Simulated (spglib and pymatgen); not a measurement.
Space group Pnma (No. 62); a = 6.1726 Å, b = 3.7271 Å, c = 7.0921 Å, α = 90.00°, β = 90.00°, γ = 90.00°

```json
[
 {"atom": "Ti", "site": "4c", "symmetry": ".m.", "x": "0.0181", "y": "0.2500", "z": "0.8167"},
 {"atom": "Si", "site": "4c", "symmetry": ".m.", "x": "0.2688", "y": "0.2500", "z": "0.1159"},
 {"atom": "Cu", "site": "4c", "symmetry": ".m.", "x": "0.1552", "y": "0.2500", "z": "0.4316"}
]
```

### Question
Describe the stacking of atomic layers parallel to (100) and the surface mesh of an ideal cut.

### Answer
Surface mesh 3.727 Å × 7.092 Å, angle 90.0°, area 26.43 Å². The stacking repeats (up to a lateral shift) every 6.173 Å. Layers (atoms within 0.1 Å grouped), per mesh:

```tsv
layer	height (Å)	atoms	gap to next (Å)
1	0.00	Cu	0.47
2	0.47	Si	0.23
3	0.70	Si	0.47
4	1.17	Cu	0.85
5	2.02	Ti	0.22
6	2.24	Ti	0.85
7	3.09	Cu	0.47
8	3.56	Si	0.23
9	3.79	Si	0.47
10	4.26	Cu	0.85
11	5.10	Ti	0.22
12	5.33	Ti	0.85
```

Structure: Materials Project mp-20255, relaxed with DFT. Analysis: spglib and pymatgen, 0.01 Å.
